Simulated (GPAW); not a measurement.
# Near-edge structure at the N K edge of rock-salt (TiN)₁₋ₓ(TaN)ₓ at x = 0.125, part 2 of 3

What does the N K edge look like in rock-salt (TiN)₁₋ₓ(TaN)ₓ at x = 0.125?

GPAW 26.7.0; X-ray absorption from dipole matrix elements to empty bands, plane-wave PAW LDA.

So far. Step 3 (Ground state of the crystal): The mesh shows no gap, so the system is treated as a metal and the core electron is put at the Fermi level (neutral cell).

### 5. Spectrum with XCH, N atom 2

The holes are 6.0 Å apart. In GPAW the data set carries the hole's charge, so charge=0 means a charged cell and charge=-1 a neutral one. The excited electron is kept in the cell, where it fills the lowest empty states and screens the hole. After the field has converged, empty bands are computed with the density fixed and the dipole matrix elements are summed.

The absorber has 1 Ti at 2.11 Å, 4 Ti at 2.13 Å and 1 Ta at 2.14 Å (octahedral).

File xas.py:

```python
import numpy as np
from ase import Atoms
from ase.parallel import parprint, paropen
from gpaw import GPAW, PW, FermiDirac, Mixer, MixerDif, setup_paths
from gpaw.test import gen
setup_paths.insert(0, '.')
gen('N', name='fch1s', xcname='LDA', corehole=(1, 0, 1), write_xml=True)
from gpaw.mpi import world
world.barrier()

atoms = Atoms('TiNTiNTiNTiNTiNTiNTaNTiN',
    cell=[[0, 4.2525, 4.2525],
     [4.2525, 0, 4.2525],
     [4.2525, 4.2525, 0]],
    scaled_positions=[[0.0000377, 0.9994591, 0.9999069],
     [0.751083, 0.2478768, 0.2516375],
     [0.9993367, 0.9994632, 0.4999984],
     [0.7512153, 0.2480812, 0.7486682],
     [0.000331, 0.4991957, 0.9998486],
     [0.7498811, 0.7497623, 0.249611],
     [0.9995103, 0.4996075, 0.5000766],
     [0.7512325, 0.7512765, 0.7485529],
     [0.4993584, 0.9998606, 0.9999857],
     [0.2484526, 0.2482191, 0.2513446],
     [0.4993121, 0.9994518, 0.5002477],
     [0.2496209, 0.2496962, 0.7498112],
     [0.499708, 0.4995328, 0.0004167],
     [0.2482076, 0.7504964, 0.2518593],
     [0.4998577, 0.4997222, 0.5001669],
     [0.2481654, 0.750886, 0.7488823]],
    pbc=True)
atoms.calc = calc = GPAW(legacy_gpaw=True, mode=PW(500, force_complex_dtype=True), xc='LDA', setups={1: 'fch1s'},
    kpts={'size': (5, 5, 5), 'gamma': True}, occupations=FermiDirac(0.1),
    charge=-1, mixer=Mixer(0.1, 5, 50), maxiter=150,
    convergence={'density': 0.0001, 'eigenstates': 1e-6}, txt='scf.txt')
energy = atoms.get_potential_energy() + calc.get_reference_energy()
ef = calc.get_fermi_level()
out = dict(energy=energy, fermi=ef, forces=atoms.get_forces().tolist())
parprint(f'all-electron energy {energy:.4f} eV, Fermi level {ef:.4f} eV')
ev = np.array([[calc.get_eigenvalues(k, s) for k in range(len(calc.get_ibz_k_points()))] for s in range(calc.get_number_of_spins())])
out['homo'], out['lumo'], out['counts'] = ev[ev < ef].max(), ev[ev > ef].min(), sorted(set((ev < ef).sum((0, 2)).tolist()))
out['filled'] = (ev[:, 0] < ef).sum(1).tolist()

from ase.units import Ha
from gpaw.xas import dipole_matrix_elements
nb = int(calc.get_number_of_electrons() / 2) + 121
top, nb = nb, nb + 8 + nb // 12
nscf = calc.fixed_density(kpts={'size': (6, 6, 6), 'gamma': True}, nbands=nb,
    convergence={'bands': top, 'eigenstates': 5e-3}, maxiter=60, txt='nscf.txt')
cell = atoms.cell.array
ops = [cell.T @ U.T @ np.linalg.inv(cell.T) for U in nscf.wfs.kd.symmetry.op_scc]
E = np.arange(-6, 30, 0.1)
fwhm = np.interp(E, [4, 25], [0.9, 3.5])
Y, X, zero, highest = 0, 0, 1e9, 1e9
for spin in range(nscf.get_number_of_spins()):
    wfs = nscf.wfs
    mine = wfs.bd.get_slice()  # this rank's bands
    A = dipole_matrix_elements(wfs.setups[1])
    eps = np.zeros((wfs.kd.nibzkpts, nb))
    d = np.zeros((3, A.shape[1], wfs.kd.nibzkpts, nb), complex)
    for kpt in wfs.kpt_u:
        if kpt.s == spin and 1 in kpt.P_ani:
            eps[kpt.k, mine] = kpt.eps_n * Ha
            d[:, :, kpt.k, mine] = (kpt.weight * wfs.nspins / 2) ** 0.5 * np.inner(A, kpt.P_ani[1])
    world.sum(eps)
    world.sum(d)
    T = np.einsum('amkn,bmkn->abkn', d, d.conj()).real
    T = sum(np.einsum('ai,ijkn,bj->abkn', R, T, R) for R in ops) / len(ops)
    empty = eps > ef
    zero, highest = min(zero, eps[empty].min()), min(highest, eps[:, top - 1].min())
    lines = [(eps, T, empty)] if spin == 0 else lines + [(eps, T, empty)]
for eps, T, empty in lines:
    f = np.einsum('aakn->akn', T).reshape(3, -1)
    x = eps.ravel() - zero
    w = np.interp(x, E, fwhm) / 2.35482
    g = np.exp(-0.5 * ((E[:, None] - x) / w) ** 2) / (w * (2 * np.pi) ** 0.5)
    Y = Y + (f * empty.ravel()) @ g.T
    X = X + (f * ~empty.ravel()) @ g.T
out.update(E=E.round(2).tolist(), xas=Y.tolist(), xes=X.tolist(), zero=zero, valid=highest - zero, nk=len(eps), nb=nb)
for i in range(0, len(E), 10):
    parprint(f'{E[i]:7.2f}', *(f'{v:10.3e}' for v in Y[:, i]))
import json
with paropen('out.json', 'w') as f:
    json.dump(out, f)
```

On the command line:

```
$ OMP_NUM_THREADS=1 mpirun -n 4 gpaw python xas.py
```

Numbers of over 12 decimals in the logs are rounded to 6 here.

The program printed:

```text
Input parameters:
  charge: -1
  convergence: {density: 0.0001,
                eigenstates: 1e-06}
  kpts: {gamma: True,
         size: (5, 5, 5)}
  maxiter: 150
  mixer: {backend: pulay,
          beta: 0.1,
          method: separate,
          nmaxold: 5,
          weight: 50}
  mode: {ecut: 500.0,
         force_complex_dtype: True,
         name: pw}
  occupations: {fixmagmom: False,
                name: fermi-dirac,
                width: 0.1}
  setups: {1: fch1s}

Initialize ...

[... PAW data sets ...]

Reference energy: -597490.218298  # eV

Spin-paired calculation

[... convergence settings ...]
Symmetries present (total): 1
  [... symmetry matrices ...]

125 k-points: 5 x 5 x 5 Monkhorst-Pack grid
63 k-points in the irreducible part of the Brillouin zone
       k-points in crystal coordinates                weights
   0:     0.00000000    0.00000000    0.00000000          1/125
   1:     0.00000000    0.00000000    0.20000000          2/125
   2:     0.00000000    0.00000000    0.40000000          2/125
   3:     0.00000000    0.20000000   -0.40000000          2/125
   4:     0.00000000    0.20000000   -0.20000000          2/125
   5:     0.00000000    0.20000000    0.00000000          2/125
   6:     0.00000000    0.20000000    0.20000000          2/125
   7:     0.00000000    0.20000000    0.40000000          2/125
   8:     0.00000000    0.40000000   -0.40000000          2/125
   9:     0.00000000    0.40000000   -0.20000000          2/125
          ...
  62:     0.40000000    0.40000000    0.40000000          2/125

Wave functions: Plane wave expansion
  Cutoff energy: 500.000 eV
  Number of coefficients (min, max): 3839, 3940
  Pulay-stress correction: 0.000000 eV/Ang^3 (de/decut=0.000000)
  Using FFTW library
  Wavefunction extrapolation:
    Improved wavefunction reuse through dual PAW basis

Occupation numbers: Fermi-Dirac:
  width: 0.1000  # eV

Eigensolver
   Davidson(niter=2)

Densities:
  Coarse grid: 32*32*32 grid
  Fine grid: 64*64*64 grid
  Total Charge: 0.000000

Density mixing:
  Method: separate
  Backend: pulay
  Linear mixing parameter: 0.1
  old densities: 5
  Width of damping distribution: 1.1
  Damping of long wavelength oscillations: 50

[... Hamiltonian set-up ...]
Number of atoms: 16
Number of atomic orbitals: 136
Number of bands in calculation: 87
Number of valence electrons: 138
Bands to converge: occupied

... initialized

Initializing position-dependent things.

Density initialized from atomic densities
Creating initial wave functions:
  87 bands from LCAO basis set

                    Ti

               Ti   N     Ti

              N    Ti
               N
         N    Ti   N    Ti

       Ta    N
              N    Ti
       N

Atomic positions and initial magnetic moments

Positions:
   0 Ti     8.502304    4.252264    4.250360    ( 0.0000,  0.0000,  0.0000)
   1 N      2.124185    4.264069    4.248077    ( 0.0000,  0.0000,  0.0000)
   2 Ti     6.376460    6.375923    8.499897    ( 0.0000,  0.0000,  0.0000)
   3 N      4.238677    6.378255    4.249508    ( 0.0000,  0.0000,  0.0000)
   4 Ti     6.374686    4.253264    2.124237    ( 0.0000,  0.0000,  0.0000)
   5 N      4.249835    4.250340    6.377234    ( 0.0000,  0.0000,  0.0000)
   6 Ti     4.251157    6.376993    6.374998    ( 0.0000,  0.0000,  0.0000)
[...]
13 N      4.262518    2.126534    4.246989    ( 0.0000,  0.0000,  0.0000)
  14 Ti     4.252028    4.252605    4.250714    ( 0.0000,  0.0000,  0.0000)
  15 N      6.377765    4.239945    4.248466    ( 0.0000,  0.0000,  0.0000)

Unit cell:
           periodic     x           y           z      points  spacing
  1. axis:    yes    0.000000    4.252500    4.252500    32     0.1534
  2. axis:    yes    4.252500    0.000000    4.252500    32     0.1534
  3. axis:    yes    4.252500    4.252500    0.000000    32     0.1534

  Lengths:   6.013943   6.013943   6.013943
  Angles:   60.000000  60.000000  60.000000

Effective grid spacing dv^(1/3) = 0.1674

iter:   1  -197.187340
iter:   2  -185.744830   -0.38  -1.02
iter:   3  -176.382677   +0.28  -1.13
iter:   4  -176.703284   -0.63  -1.52
iter:   5  -176.793555   -1.54  -1.54
iter:   6  -176.745662   -1.09  -1.57
iter:   7  -176.765342c  -1.89  -2.00
iter:   8  -176.593199   -1.29  -2.01
iter:   9  -176.553733   -2.40  -2.47
iter:  10  -176.570622c  -2.49  -2.79
iter:  11  -176.550382c  -2.74  -2.54
iter:  12  -176.551067c  -3.04  -3.05
iter:  13  -176.550638c  -3.84  -3.12
iter:  14  -176.550156c  -4.36  -3.18
iter:  15  -176.550171c  -4.65  -3.35
iter:  16  -176.550304c  -5.04  -3.44
iter:  17  -176.550321c  -4.27  -3.50
iter:  18  -176.550253c  -5.32  -3.79
iter:  19  -176.550273c  -5.23  -4.02c
iter:  20  -176.550267c  -6.07c -4.19c

Converged after 20 iterations.

Dipole moment: (-0.057478, 0.060423, 0.277311) |e|*Ang

Energy contributions relative to reference atoms: (reference = -597490.218298)

Kinetic:       +124.774011
Potential:     -130.911394
External:        +0.000000
XC:            -168.926115
Entropy (-ST):   -0.291429
Local:           -1.341054
SIC:             +0.000000
--------------------------
Free energy:   -176.695982
Extrapolated:  -176.550267

Showing only first 2 kpts
 Kpt  Band  Eigenvalues  Occupancy
  0    67     11.78891    1.99961
  0    68     11.79686    1.99958
  0    69     11.79706    1.99958
  0    70     13.09541    0.02176

  1    67     12.04934    1.99480
  1    68     12.05502    1.99450
  1    69     12.19036    1.97889
[...]
Fermi level: 12.64440

No gap
No difference between direct/indirect transitions

Forces in eV/Ang:
  0 Ti   -1.01603   -0.00805   -0.01086
  1 N     0.00634    0.21028    0.01295
  2 Ti   -0.00018    1.17005    0.02187
  3 N    -0.03924   -0.01777   -0.00390
  4 Ti    0.01795   -0.01775    1.01090
  5 N     0.01096    0.02354   -0.02006
  6 Ti   -0.00290    0.01589   -0.00002
[...]
13 N     0.05795   -0.02652    0.03437
 14 Ti    1.01304   -0.00883   -0.01098
 15 N    -0.01189    0.06720    0.01091
Scalar-relativistic atomic LDA calculation for N (Nitrogen, Z=7)
Core hole in 1s state (1s occupation: 1.0)
300 radial gridpoints.
|------------------------------------------------|
|------------------------------------------------|
[... the atom generator's iteration count ...]

Energy contributions:
-------------------------
Kinetic:      +38.530757
XC:            -4.452581
Potential:    -72.816894
-------------------------
Total:        -38.738717

state      eigenvalue         ekin         rmax
-----------------------------------------------
1s^1.0 :   -16.643762    23.347388        0.145
2s^2.0 :    -1.332146     3.154276        0.915
2p^3.0 :    -0.925852     2.958273        0.782
-----------------------------------------------
(units: Bohr and Hartree)

Generating PAW setup
Kinetic energy of the core from tauc = 23.362075
Cutoffs:
rc(s)=1.140
rc(p)=1.000
rc(d)=1.090
rc(vbar)=1.120
rc(comp)=1.090
rc(nct)=1.140

Kinetic energy of the core states: 23.347388
Charge: 1.0
Core electrons: 1.0
Valence electrons: 5.0
Pseudo-core charge: 0.003881
Shape function alpha=8.417
Pseudo-electron charge 4.904142
state    eigenvalue         norm
--------------------------------
2s(2) :    -1.332146     1.098259
*s    :    -0.332146
2p(3) :    -0.925852     0.901248
*p    :     0.074148
*d    :     0.000000
--------------------------------

Diagonalizing with gridspacing h=0.050

state   all-electron     PAW
-------------------------------
2s:      -1.332146    -1.333594
2p:      -0.925852    -0.929974
*d:                   -0.063788
*f:                   -0.013854
-------------------------------
all-electron energy -597666.7686 eV, Fermi level 12.6444 eV
[...]
27.00  1.115e-04  1.084e-04  1.117e-04
  28.00  1.378e-04  1.302e-04  1.379e-04
  29.00  1.623e-04  1.499e-04  1.624e-04
```

Run time: 11 min. Hardware: 4 MPI ranks of Arm Neoverse V2, shared host; peak memory 1.1 GiB.

The N K spectrum, N atom 2, excited-electron core hole (neutral cell) (energy from the lowest empty level; intensity scaled to a mean of 1 over the first 20 eV):

```csv
E (eV),isotropic,ε ∥ x,ε ∥ y
-2.0,0.00,0.00,0.00
-1.5,0.00,0.00,0.00
-1.0,0.01,0.01,0.01
-0.5,0.14,0.13,0.15
0.0,0.69,0.68,0.72
0.5,1.30,1.29,1.30
1.0,1.67,1.74,1.52
1.5,2.25,2.48,1.80
2.0,2.17,2.42,1.67
2.5,1.41,1.56,1.10
3.0,0.99,1.08,0.82
3.5,1.05,1.17,0.81
4.0,1.20,1.57,0.45
4.5,1.20,1.62,0.37
5.0,1.12,1.16,1.05
5.5,0.95,0.47,1.92
6.0,0.86,0.23,2.11
6.5,0.96,0.37,2.13
7.0,1.06,0.63,1.93
7.5,1.05,0.85,1.44
8.0,1.00,0.94,1.11
8.5,0.98,0.95,1.06
9.0,1.04,0.98,1.18
9.5,1.11,1.04,1.26
10.0,1.15,1.11,1.23
10.5,1.22,1.20,1.24
11.0,1.37,1.36,1.37
11.5,1.52,1.54,1.49
12.0,1.57,1.63,1.43
12.5,1.43,1.55,1.20
13.0,1.15,1.28,0.90
13.5,0.83,0.93,0.63
14.0,0.56,0.62,0.44
14.5,0.40,0.43,0.34
15.0,0.35,0.37,0.31
15.5,0.38,0.40,0.34
16.0,0.46,0.49,0.42
16.5,0.54,0.57,0.49
17.0,0.59,0.63,0.53
17.5,0.59,0.62,0.52
18.0,0.55,0.58,0.49
18.5,0.48,0.50,0.45
19.0,0.43,0.43,0.41
19.5,0.38,0.38,0.39
20.0,0.36,0.35,0.37
20.5,0.34,0.32,0.36
21.0,0.32,0.31,0.34
21.5,0.31,0.30,0.32
22.0,0.30,0.30,0.30
22.5,0.30,0.31,0.29
23.0,0.31,0.33,0.29
23.5,0.33,0.35,0.30
24.0,0.37,0.38,0.33
24.5,0.42,0.43,0.38
25.0,0.49,0.50,0.46
25.5,0.57,0.59,0.55
26.0,0.67,0.68,0.66
26.5,0.78,0.79,0.77
27.0,0.89,0.89,0.87
27.5,0.99,1.00,0.96
28.0,1.08,1.10,1.04
28.5,1.18,1.21,1.12
29.0,1.27,1.30,1.20
29.5,1.34,1.37,1.27
```

Main maxima below 24 eV (height): 1.7 eV (2.37), 4.3 eV (1.21), 7.2 eV (1.07), 11.9 eV (1.57) and 17.2 eV (0.60). A K edge sees empty p states; the first features are N p mixed into the empty d states of the Ta and Ti neighbours, and the broad ones above probably into the cations' higher empty bands.

The total-energy difference is 401.98 eV. One term is added: -7.76 eV, since the hole is spin-paired here and a spin-polarised one costs that much less in the free atom (computed apart). The photon energy is then 394.22 eV. The functional leaves an error in such absolute values: in the free atom LDA prices this hole 3.5 eV below PBE (computed apart), and PBE is itself good to a few eV.

### 6. Reference energy of the cell

The absorbing element, whose data set is made anew, changes for the next run, so it gets a reference energy of its own.

File scf.py:

```python
import numpy as np
from ase import Atoms
from ase.parallel import parprint, paropen
from gpaw import GPAW, PW, FermiDirac, Mixer, MixerDif, setup_paths
from gpaw.test import gen
setup_paths.insert(0, '.')
gen('Ti', name='nch1s', xcname='LDA', corehole=(1, 0, 0), write_xml=True)
from gpaw.mpi import world
world.barrier()

atoms = Atoms('TiNTiNTiNTiNTiNTiNTaNTiN',
    cell=[[0, 4.2525, 4.2525],
     [4.2525, 0, 4.2525],
     [4.2525, 4.2525, 0]],
    scaled_positions=[[0.0000377, 0.9994591, 0.9999069],
     [0.751083, 0.2478768, 0.2516375],
     [0.9993367, 0.9994632, 0.4999984],
     [0.7512153, 0.2480812, 0.7486682],
     [0.000331, 0.4991957, 0.9998486],
     [0.7498811, 0.7497623, 0.249611],
     [0.9995103, 0.4996075, 0.5000766],
     [0.7512325, 0.7512765, 0.7485529],
     [0.4993584, 0.9998606, 0.9999857],
     [0.2484526, 0.2482191, 0.2513446],
     [0.4993121, 0.9994518, 0.5002477],
     [0.2496209, 0.2496962, 0.7498112],
     [0.499708, 0.4995328, 0.0004167],
     [0.2482076, 0.7504964, 0.2518593],
     [0.4998577, 0.4997222, 0.5001669],
     [0.2481654, 0.750886, 0.7488823]],
    pbc=True)
atoms.calc = calc = GPAW(legacy_gpaw=True, mode=PW(500, force_complex_dtype=True), xc='LDA', setups={0: 'nch1s'},
    kpts={'size': (5, 5, 5), 'gamma': True}, occupations=FermiDirac(0.1),
    charge=0, mixer=Mixer(0.1, 5, 50), maxiter=150,
    convergence={'density': 0.0001, 'eigenstates': 1e-6}, txt='scf.txt')
energy = atoms.get_potential_energy() + calc.get_reference_energy()
ef = calc.get_fermi_level()
out = dict(energy=energy, fermi=ef, forces=atoms.get_forces().tolist())
parprint(f'all-electron energy {energy:.4f} eV, Fermi level {ef:.4f} eV')
ev = np.array([[calc.get_eigenvalues(k, s) for k in range(len(calc.get_ibz_k_points()))] for s in range(calc.get_number_of_spins())])
out['homo'], out['lumo'], out['counts'] = ev[ev < ef].max(), ev[ev > ef].min(), sorted(set((ev < ef).sum((0, 2)).tolist()))
out['filled'] = (ev[:, 0] < ef).sum(1).tolist()
import json
with paropen('out.json', 'w') as f:
    json.dump(out, f)
```

On the command line:

```
$ OMP_NUM_THREADS=1 mpirun -n 4 gpaw python scf.py
```

The program printed:

```text
Input parameters:
  convergence: {density: 0.0001,
                eigenstates: 1e-06}
  kpts: {gamma: True,
         size: (5, 5, 5)}
  maxiter: 150
  mixer: {backend: pulay,
          beta: 0.1,
          method: separate,
          nmaxold: 5,
          weight: 50}
  mode: {ecut: 500.0,
         force_complex_dtype: True,
         name: pw}
  occupations: {fixmagmom: False,
                name: fermi-dirac,
[...]
4s(2) :    -0.168799     0.990650
3p(6) :    -1.425558     0.436626
4p(0) :    -0.056429     0.981035
3d(2) :    -0.164024     0.588737
*d    :     0.835976
--------------------------------

Diagonalizing with gridspacing h=0.050

state   all-electron     PAW
-------------------------------
3s:      -2.287902    -2.288205
3p:      -1.425558    -1.426242
3d:      -0.164024    -0.164519
*f:                    0.065395
-------------------------------
all-electron energy -598068.7456 eV, Fermi level 12.5749 eV
[key lines of the parts left out:]
Converged after 21 iterations.
Dipole moment: (0.170675, 0.061639, 0.277379) |e|*Ang
Free energy:   -161.919508
Fermi level: 12.57488
```

Wall time 3.6 min (4 MPI ranks); peak memory 0.49 GiB; 14 min of CPU time.

Reference energy: -598068.746 eV with the cores included.

[end of part 2 of 3]

[Banner, clock and machine lines of the logs are left out without a mark of their own.]

[Logs are printed without paths, hosts, clocks, repeated set-up lines and the standing remarks that a program may print on its own settings, such as how far it seeks lower states.]

[Hosts, paths, dates, database ids (printed as entryN), source tags and the programs' standing remarks are cut or masked in the printed files.]

[Lists of maxima count a maximum above −3 eV only where it reaches 4 % of the highest in the window and stands out from its surroundings by 2 % of it (1.5 % where it reaches 55 %); shoulders and weaker maxima are passed over, and of the rest the first, up to two pre-edge ones and the few strongest are named.]
